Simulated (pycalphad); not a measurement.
Source of the numbers: pycalphad with the COST 507 light-alloy database (1999); pressure 1 atm. The data set is of 1999 and partly superseded. Diffusion is slow at the low end, where real alloys seldom reach equilibrium.

Problem. How does the equilibrium phase assembly of Al-0.65Mg-1.32Cu (at.%) change on cooling from 827 °C to 87 °C?

Solution. 
```csv
T (°C),phases above,phases below
649.4,LIQUID,FCC_A1 + LIQUID
578.2,FCC_A1 + LIQUID,FCC_A1
467.2,FCC_A1,ALCU_THETA + FCC_A1
306.8,ALCU_THETA + FCC_A1,ALCU_THETA + FCC_A1 + SPHASE
```
Changes were sought between steps of 20 K, so a narrower field can be missed.

Database names, with the compositions (at.%) that they take in these runs: ALCU_THETA: Al 67 Cu 32; SPHASE: Al 50 Mg 25 Cu 25. FCC_A1 is fcc.
